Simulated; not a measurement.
# Ba3PN in P4mm, a phase reached by a soft mode: following an unstable mode, part 2 of 3

Aim: this structure of Ba3PN in P4mm, a phase reached by a soft mode is to be tested for unstable modes, and one is followed downhill.

DFT PBEsol, scalar-relativistic, plane waves, PAW; PAW set soft_1.

So far. Step 4 (The mode frozen in, largest atomic shift 0.14 Å): The run ends at a pressure of -0.11 GPa, with forces up to 0.089 eV/Å.

The structure was built from a prototype and need not be the compound's stable phase.

**5. Energy along the mode, all amplitudes (two of the runs are shown above)**

An imaginary frequency means negative curvature, so the energy should fall and then rise again as anharmonic terms take over.

This step gave:

| Item | Value |
| --- | --- |
| depth at the lowest point sampled | 0.622 meV/atom |
| largest atomic shift at that point | 0.14 Å |

Energy from the parent against largest atomic shift:

```
largest atomic shift (Å)  energy from the parent (meV/atom)
                   0.000                                  0
                   0.040                             -0.128
                   0.080                             -0.419
                   0.140                             -0.622
                   0.220                               1.16
                   0.320                               9.86
```

Displacement at unit largest shift by atom:

```
atom   x (Å)   y (Å)  z (Å)   size
  P1   0.392   0.392  0.000  0.554
  N2  -0.707  -0.707  0.000  1.000
 Ba3   0.433  -0.104  0.000  0.445
 Ba4  -0.346  -0.346  0.000  0.489
 Ba5  -0.104   0.433  0.000  0.445
```

The lowest of the steps tried is at 0.14 Å, 0.622 meV/atom below the parent; the bottom of the well need not coincide with a step.

**6. Relaxation from the frozen mode**

Starting from the lowest point found, all atoms and the cell are let go, so that strain and other modes of the same symmetry can join in.

File input.yaml:

```yaml
crystal:
  lattice:
    - [5.1466133557, 0.0, 0.0]
    - [0.0, 5.1466133557, 0.0]
    - [0.0, 0.0, 5.7589500554]
  atoms:
    - { symbol: P, position: [0.0106590006, 0.0106590006, 0.0830173842] }
    - { symbol: "N", position: [0.4807650308, 0.4807650308, 0.5604807848] }
    - { symbol: Ba, position: [0.5117921154, -0.0028245321, 0.4578212293] }
    - { symbol: Ba, position: [0.4905902231, 0.4905902231, 0.9797559313] }
    - { symbol: Ba, position: [-0.0028245321, 0.5117921154, 0.4578212293] }
kpoints:
  mp_grid: { grid: [6, 6, 4] }
hamiltonian:
  xc: pbesol
  pseudopotentials: { kind: paw, paw: { folder: soft_1 }, xc_functional: pbe }
scf:
  occupations: { method: fixed }
output:
  forces: true
  stress: true
  eigenvalues: true
  write_density: true
  write_potential: true
  elf: true
  volumetric_format: npy
relax:
  adjacent_minimum: "off"
  f_tol: 0.002
  max_steps: 120
  cell: { stress_tol: 0.03 }
```

The run is started by

```bash
$ dft run input.yaml --threads 4 --pin off --max-ram 16384MiB --backend cpu --events-out ev --progress --plain --runs-dir out
```

Numbers of over 12 decimals in the logs are rounded to 6 here.

The program printed:

```text
[...]
Crystal: 5 atoms, lattice volume = 152.541 Å³
Basis set: ecut = 420 eV, 3011 PW (Γ), exchange–correlation on 72×72×80 points (8 copies of the dense FFT grid, shifted against one another)
Bands: 25, of which v1, the nominal top of the filled ones, is band 20 counted from 1 (19 counted from 0)
Symmetry: 2 space group operations
[...]
k-points: 47 of 144 (time reversal used)
[...]
SCF iter   1: F=—  HF=-18710.960320 eV  |F-HF|=—  |Δ(HF+E_count)|=         —  Δρ=2.47e-2  dr2=2.26e0  ethr=3.10e-3  ⟨swp⟩=5.9  Hψ=5488  notcnv=0  defer=100
[...]
SCF iter   9: F=-18710.387873 eV  HF=-18710.387873 eV  |F-HF|=1.07e-9  |Δ(HF+E_count)|=   2.27e-7  Δρ=2.23e-6  dr2=1.31e-8  ethr=2.50e-10  ⟨swp⟩=19.1  Hψ=11128  notcnv=0
SCF 1 converged in 9 iterations: F = -18710.387873 eV  dr2 = 1.31e-8
[...]
relax step   1: F+E_penalty+E_count = -18710.38787318 eV  Δ(F+E_penalty+E_count) = +0.000e0 eV  max|allowed force component| = 6.694e-2 eV/Å  Δτ_max = 0.0000 Å  P = -0.107 GPa  Ω = 152.541 Å³  (9 SCF iters, dr2 threshold 1.00e-7 eV, accepted)
Crystal: 5 atoms, lattice volume = 151.700 Å³
Basis set: ecut = 420 eV, 2957 PW (Γ), exchange–correlation on 72×72×80 points (8 copies of the dense FFT grid, shifted against one another)
[...]
iter 1 solved again at ethr=3.81e-5 eV; its pass at ethr=3.10e-3 eV (dr2=1.52e-2 eV) is discarded
[...]
SCF iter   6: F=-18710.392111 eV  HF=-18710.392111 eV  |F-HF|=2.25e-7  |Δ(HF+E_count)|=   7.84e-7  Δρ=1.57e-5  dr2=4.58e-7  ethr=1.17e-9  ⟨swp⟩=17.1  Hψ=12059  notcnv=0
SCF 2 converged in 6 iterations: F = -18710.392111 eV  dr2 = 4.58e-7
relax step   2: F+E_penalty+E_count = -18710.39211102 eV  Δ(F+E_penalty+E_count) = -4.238e-3 eV  max|allowed force component| = 1.178e-1 eV/Å  Δτ_max = 0.0520 Å  P = +0.188 GPa  Ω = 151.700 Å³  energy of the carried Pulay correction = +3.207e-4 eV  (6 SCF iters, dr2 threshold 4.67e-7 eV, accepted)
Crystal: 5 atoms, lattice volume = 151.604 Å³
Basis set: ecut = 420 eV, 2965 PW (Γ), exchange–correlation on 72×72×80 points (8 copies of the dense FFT grid, shifted against one another)
[...]
SCF iter   6: F=-18710.395207 eV  HF=-18710.395207 eV  |F-HF|=6.66e-8  |Δ(HF+E_count)|=   1.37e-8  Δρ=9.63e-6  dr2=1.64e-7  ethr=1.25e-9  ⟨swp⟩=18.1  Hψ=11788  notcnv=0
SCF 3 converged in 6 iterations: F = -18710.395207 eV  dr2 = 1.64e-7
relax step   3: F+E_penalty+E_count = -18710.39520705 eV  Δ(F+E_penalty+E_count) = -3.096e-3 eV  max|allowed force component| = 8.908e-2 eV/Å  Δτ_max = 0.0266 Å  P = -0.044 GPa  Ω = 151.604 Å³  energy of the carried Pulay correction = +3.571e-4 eV  (6 SCF iters, dr2 threshold 5.00e-7 eV, accepted)
[...]
relax step   4: F+E_penalty+E_count = -18710.39617929 eV  Δ(F+E_penalty+E_count) = -9.722e-4 eV  max|allowed force component| = 3.316e-2 eV/Å  Δτ_max = 0.0105 Å  P = -0.046 GPa  Ω = 151.846 Å³  energy of the carried Pulay correction = +2.648e-4 eV  (5 SCF iters, dr2 threshold 4.96e-7 eV, accepted)
[...]
relax step   5: F+E_penalty+E_count = -18710.39682342 eV  Δ(F+E_penalty+E_count) = -6.441e-4 eV  max|allowed force component| = 3.029e-2 eV/Å  Δτ_max = 0.0154 Å  P = -0.065 GPa  Ω = 151.539 Å³  energy of the carried Pulay correction = +3.822e-4 eV  (7 SCF iters, dr2 threshold 6.87e-8 eV, accepted)
[...]
relax step   6: F+E_penalty+E_count = -18710.39744141 eV  Δ(F+E_penalty+E_count) = -6.180e-4 eV  max|allowed force component| = 1.435e-2 eV/Å  Δτ_max = 0.0065 Å  P = +0.002 GPa  Ω = 151.167 Å³  energy of the carried Pulay correction = +5.246e-4 eV  (5 SCF iters, dr2 threshold 1.12e-7 eV, accepted)
[...]
relax step   7: F+E_penalty+E_count = -18710.39775983 eV  Δ(F+E_penalty+E_count) = -3.184e-4 eV  max|allowed force component| = 1.179e-2 eV/Å  Δτ_max = 0.0087 Å  P = +0.001 GPa  Ω = 150.945 Å³  energy of the carried Pulay correction = +6.096e-4 eV  (7 SCF iters, dr2 threshold 2.10e-8 eV, accepted)
[...]
relax step   8: F+E_penalty+E_count = -18710.39779095 eV  Δ(F+E_penalty+E_count) = -3.111e-5 eV  max|allowed force component| = 4.148e-3 eV/Å  Δτ_max = 0.0070 Å  P = -0.013 GPa  Ω = 150.942 Å³  energy of the carried Pulay correction = +6.111e-4 eV  (6 SCF iters, dr2 threshold 8.69e-9 eV, accepted)
[...]
relax step   9: F+E_penalty+E_count = -18710.39781462 eV  Δ(F+E_penalty+E_count) = -2.367e-5 eV  max|allowed force component| = 1.303e-3 eV/Å  Δτ_max = 0.0021 Å  P = +0.005 GPa  Ω = 150.909 Å³  energy of the carried Pulay correction = +6.235e-4 eV  (7 SCF iters, dr2 threshold 1.08e-9 eV, accepted)
[...]
SCF iter   1: F=—  HF=-18710.397411 eV  |F-HF|=—  |Δ(HF+E_count)|=         —  Δρ=4.10e-5  dr2=2.06e-7  ethr=2.10e-6  ⟨swp⟩=3.2  Hψ=8066  notcnv=0  defer=141
eigensolver tolerance schedule: the retry pair's looser diagonalisation over-reported the residual by 4074.20 of it (diagonalisation noise at an unbounded share of the residual, at the tolerance the schedule requests for it); recorded, not acted on — ethr = c·dr2/N_el stays at c = 1.0e-1
[...]
SCF iter   2: F=—  HF=-18710.397418 eV  |F-HF|=—  |Δ(HF+E_count)|=   7.08e-6  Δρ=2.11e-5  dr2=6.75e-8  ethr=5.15e-10  ⟨swp⟩=3.2  Hψ=2718  notcnv=0  defer=135
[...]
SCF iter   6: F=-18710.397419 eV  HF=-18710.397419 eV  |F-HF|=7.28e-12  |Δ(HF+E_count)|=  4.73e-11  Δρ=7.70e-8  dr2=9.67e-12  ethr=1.00e-12  ⟨swp⟩=14.2  Hψ=9089  notcnv=0
SCF 10 converged in 6 iterations: F = -18710.397419 eV  dr2 = 9.67e-12
relax step  10: F+E_penalty+E_count = -18710.39741937 eV  Δ(F+E_penalty+E_count) = +3.952e-4 eV  max|allowed force component| = 1.401e-3 eV/Å  Δτ_max = 0.0000 Å  P = +0.002 GPa  Ω = 150.909 Å³  stress off target by 1.65e-2 GPa  SCF on the basis re-selected at this cell (its energy is not comparable with the rows above)  (6 SCF iters)
basis re-selected at this cell: Δ(F+E_penalty+E_count) = +3.952e-4 eV, ΔP = -0.003 GPa vs the last step (what re-selecting the basis moved, of the pressure what is left beyond the Pulay correction that the steps carried, after the strain that the cell walked since its last selection, with what the two solves' SCF thresholds leave and, on support functions, any second-order correction that the steps lacked; it is no m [...]
SCF converged after 6 iterations
Free energy (F): -18710.397419 eV
[...]
Internal energy: -18710.397419 eV  (E = F + TS)
E sigma→0 (E₀):  -18710.397419 eV
Fermi energy:    8.228052 eV
[...]
--- Forces (eV/Å), atoms counted from 1 ---
  atom   1  P     -0.00086738    -0.00086738     0.00002529
  atom   2  N     -0.00101627    -0.00101627     0.00041283
  atom   3  Ba     0.00006990     0.00140127    -0.00058174
  atom   4  Ba     0.00041263     0.00041263     0.00072417
  atom   5  Ba     0.00140127     0.00006990    -0.00058174
  max |Σ_I F_I| component: 1.19e-6 eV/Å
--- Stress (GPa, compression-positive) ---
        0.002642       0.000905      -0.010217
        0.000905       0.002642      -0.010217
       -0.010217      -0.010217       0.000313
  P = ⅓ Tr σ = 0.0019 GPa (0.019 kbar)
--- Band table (eV; the first three rows and the last of 47) ---
  k-point 0: bands = [... 16 lower, 7.2156, 7.8894, 7.9194, 8.0604, 8.9041, 9.0548, 9.2880, 9.8022, ... 1 higher]
  k-point 1: bands = [... 16 lower, 7.2277, 7.3025, 7.8078, 8.0614, 9.3572, 9.4400, 9.5665, 10.6137, ... 1 higher]
  k-point 2: bands = [... 16 lower, 7.2171, 7.2549, 7.7583, 8.0909, 9.7519, 10.0835, 10.4179, 10.9443, ... 1 higher]
  k-point 46: bands = [... 16 lower, 6.3617, 7.5177, 7.5262, 7.6428, 10.1595, 10.3657, 10.4109, 10.5976, ... 1 higher]
--- Relaxed structure (9 steps of the walk, 9 accepted, 1 SCFs on fresh bases) ---
  F+E_penalty+E_count = -18710.39741937 eV   max|allowed force component| = 1.401e-3 eV/Å   (the final SCF, on the basis selected at the relaxed cell)
  cell:  # Å, volume = 150.9095 Å³
    - [5.149335, 0.00734139, -0.054146]
    - [0.00734139, 5.149335, -0.054146]
    - [-0.060588, -0.060588, 5.692619]
  atoms:
    - { symbol: P, position: [0.00669114, 0.00669114, 0.077999] }
    - { symbol: N, position: [0.480928, 0.480928, 0.555497] }
    - { symbol: Ba, position: [0.521959, -0.00190891, 0.461272] }
    - { symbol: Ba, position: [0.483313, 0.483313, 0.982858] }
    - { symbol: Ba, position: [-0.00190891, 0.521959, 0.461272] }
```

The job ended after 45 s (4 threads of Arm Neoverse V2, shared host; peak memory 0.54 GiB; 3 min of CPU time).

The steps of the relaxation:

```
step  energy less that of the first step (eV)  largest force component (eV/Å)  pressure (GPa)  volume (Å³)
   1                                   0.0000                          0.0669           -0.11       152.54
   2                                  -0.0042                          0.1178            0.19       151.70
   3                                  -0.0073                          0.0891           -0.04       151.60
   4                                  -0.0083                          0.0332           -0.05       151.85
   5                                  -0.0089                          0.0303           -0.07       151.54
   6                                  -0.0096                          0.0144            0.00       151.17
   7                                  -0.0099                          0.0118            0.00       150.95
   8                                  -0.0099                          0.0041           -0.01       150.94
   9                                  -0.0099                          0.0013            0.00       150.91
 10*                                  -0.0095                          0.0014            0.00       150.91
```

Relaxation steps marked * repeat the geometry before them on a plane-wave basis chosen anew for their cell, so energy and pressure can jump there.

Forces are held to the 2 operations that the run works with; a distortion that breaks them can't arise in this run.

```
     cell as run  before  after  change
           a (Å)   5.147  5.150  +0.1 %
           b (Å)   5.147  5.150  +0.1 %
           c (Å)   5.759  5.693  -1.1 %
           α (°)   90.00  91.21  +1.3 %
           β (°)   90.00  91.21  +1.3 %
           γ (°)   90.00  89.83  -0.2 %
volume (Å³/atom)   30.51  30.18  -1.1 %
```

The atoms that moved most (Å, as changes of fractional coordinates times the final cell):

```
atom      dx      dy      dz  length
 Ba4  -0.038  -0.038   0.018   0.056
 Ba3   0.052   0.005   0.019   0.056
 Ba5   0.005   0.052   0.019   0.056
  P1  -0.020  -0.020  -0.028   0.040
  N2   0.001   0.001  -0.028   0.028
```

Final coordinates:

```
P N Ba
1.0
     5.14934    0.00734   -0.05415
     0.00734    5.14934   -0.05415
    -0.06059   -0.06059    5.69262
P N Ba
1 1 3
Direct
  0.00669 0.00669 0.07800
  0.48093 0.48093 0.55550
  0.52196 0.99809 0.46127
  0.48331 0.48331 0.98286
  0.99809 0.52196 0.46127
```

This step gave:

- pressure: 0.001866 GPa
- gap on the k-mesh: 0.6760 eV
- volume per atom: 30.18 Å³

Electrostatic potential energy in the ac plane at fractional y = 0.007, with atoms of P and Ba within 0.2 Å of it. With pseudopotentials it is smooth inside the atoms' cores, unlike the true potential.

Ten even steps from '_' (-48 eV) to '@' (12 eV), each cell a mean:
```
++**%%@@@@@@@@@@@@@@@@@@%%**
@@@@@@@@@@@@@@@@@@@@@@@@@@@@
@@@@@@@@@@@@@@@@@@@@@@@@@@@@
@@@@@@@@@@@@@@@@@@@@@@@@@@@@
@@@@@@@@@@%%%%%%%%%%@@@@@@@@
@@@@@@@@%%##++==++##%%@@@@@@
@@@@@@@@%%++..__..==##%%@@@@
@@@@@@%%##--______::**%%@@@@
@@@@@@@@##--______--##%%@@@@
@@@@@@@@%%++::..::++%%@@@@@@
@@@@@@@@@@%%******%%@@@@@@@@
++##%%@@@@@@%%%%%%@@@@@@%%**
..--##@@@@@@@@@@@@@@@@@@**::
....++@@@@@@@@@@@@@@@@%%==..
..::##@@@@@@@@@@@@@@@@@@++..
```
Columns run along a (5.1 Å; values clipped at the 3rd and 97th percentile), rows up along c (5.7 Å). Atoms in or near the plane, at fractional coordinates: P at (0.01, 0.08), Ba at (0.52, 0.46).

Valence density in the ac plane at fractional y = 0.007, with atoms of P and Ba within 0.2 Å of it. It is the smooth field of the valence electrons, not physical close to the nuclei.

Ten even steps from '0' (0.0 e/Å³) to '9' (1.3 e/Å³), each cell a mean:
```
43210000000134
21100000000012
00000000000000
00000000000000
00000012110000
00001368741000
00002798983000
00003974694100
00003885794100
00002699962000
21101245421112
43210011100124
34420000001244
03420000001242
24410000001243
```
Columns run along a (5.1 Å), rows up along c (5.7 Å). Atoms in or near the plane, at fractional coordinates: P at (0.01, 0.08), Ba at (0.52, 0.46).

ELF in the ac plane at fractional y = 0.007, with atoms of P and Ba within 0.2 Å of it. It is the smooth field of the valence electrons, not physical close to the nuclei.

Ten even steps from '0' (0.01) to '9' (0.86), each cell a mean:
```
89987410257999
99875200136889
87642000002577
54310011100135
21001367641011
00004899995100
00027985798300
21028930288301
54127940387214
87414897884147
98732589852379
89962123213799
26986200026995
03997410158981
16998410258994
```
Columns run along a (5.1 Å), rows up along c (5.7 Å). Atoms in or near the plane, at fractional coordinates: P at (0.01, 0.08), Ba at (0.52, 0.46).

The distorted start has space group Cm; the relaxation ends in Cm.

**7. The new phase in its own primitive cell**

The relaxed structure is symmetrised, reduced to its primitive cell and relaxed tightly, as its phonons need.

input.yaml, the sections that differ from step 6:

```yaml
crystal:
  lattice:
    - [3.6467229793, -3.6359386845, 0.0]
    - [3.6467229793, 3.6359386845, 0.0]
    - [-0.1701979313, 0.0, 5.6907196199]
  atoms:
    - { symbol: P, position: [0.0066911391, 0.0066911391, 0.0779988091] }
    - { symbol: "N", position: [0.4809278487, 0.4809278487, 0.5554970506] }
    - { symbol: Ba, position: [0.5219589857, 0.9980910873, 0.4612715687] }
    - { symbol: Ba, position: [0.483312777, 0.483312777, 0.9828575618] }
    - { symbol: Ba, position: [0.9980910873, 0.5219589857, 0.4612715687] }
output:
  forces: true
  stress: true
  eigenvalues: true
relax:
  adjacent_minimum: "off"
  f_tol: 0.001
  max_steps: 60
  cell: { stress_tol: 0.01 }
# kpoints, hamiltonian, scf: as in step 6
```

The program printed:

```text
[...]
Crystal: 5 atoms, lattice volume = 150.909 Å³
Basis set: ecut = 420 eV, 2947 PW (Γ), exchange–correlation on 72×72×80 points (8 copies of the dense FFT grid, shifted against one another)
Bands: 25, of which v1, the nominal top of the filled ones, is band 20 counted from 1 (19 counted from 0)
Symmetry: 2 space group operations
[...]
k-points: 47 of 144 (time reversal used)
[...]
cell:  # Å, volume = 150.8970 Å³
    - [3.645988, -3.636223, -0.00230887]
    - [3.645988, 3.636223, -0.00230887]
    - [-0.173767, 0, 5.691063]
  atoms:
    - { symbol: P, position: [0.00626977, 0.00626977, 0.077973] }
    - { symbol: N, position: [0.480882, 0.480882, 0.555540] }
    - { symbol: Ba, position: [0.522039, 0.998170, 0.461251] }
    - { symbol: Ba, position: [0.483621, 0.483621, 0.982882] }
    - { symbol: Ba, position: [0.998170, 0.522039, 0.461251] }
[key lines of the parts left out:]
SCF converged after 8 iterations
Free energy (F): -18710.397433 eV
Fermi energy:    8.227037 eV
P = ⅓ Tr σ = 0.0014 GPa (0.014 kbar)
```

Wall time 28 s (4 threads); peak memory 0.51 GiB.

Little changed from the start: no atom moved by 0.005 Å and no cell edge by 0.1 %.

This step gave:

```
pressure           : 0.001356 GPa
gap on the k-mesh  : 0.6748 eV
direct gap on mesh : 0.8389 eV
```

The largest force component left is 0.67 meV/Å and the pressure is 0.001 GPa, within the tolerances set. The cell now holds 30.18 Å³/atom.

(Part 2 of 3 ends here.)

[Logs are printed without paths, hosts, clocks, repeated set-up lines and the standing remarks that a program may print on its own settings, such as how far it seeks lower states.]

[Hosts, paths, dates, database ids (printed as entryN), source tags and the programs' standing remarks are cut or masked in the printed files.]
